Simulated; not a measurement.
Species: Cr(CH3)4, charge 0, gas phase. Level: r2SCAN-D4/def2-SVP // PBE-D3(BJ)/def2-SVP.  1 Ha = 627.51 kcal/mol.

```json
[
 {"state": "restricted singlet", "geometry": "restricted singlet", "total energy (Ha)": "-1203.62401", "<S²>": "0.00"},
 {"state": "broken-symmetry singlet", "geometry": "restricted singlet", "total energy (Ha)": "-1203.64774", "<S²>": "0.92"},
 {"state": "triplet", "geometry": "triplet", "total energy (Ha)": "-1203.69617", "<S²>": "2.09"}
]
```

Question: How much does spin polarisation lower the singlet? Give singlet minus triplet from the broken-symmetry energy, then after Yamaguchi's approximate spin projection, and say which state lies lower.

Answer: Restricted minus broken-symmetry singlet: 14.9 kcal/mol. Broken-symmetry singlet minus triplet: 30.39 kcal/mol. The projection scales this by <S²>T / (<S²>T − <S²>BS) = 2.09 / 1.17 = 1.79, which gives 54.4 kcal/mol, so the triplet lies lower at this level. The projection assumes that the triplet alone contaminates the singlet, and the two geometries differ; the broken-symmetry state wasn't relaxed, which puts the singlet too high.
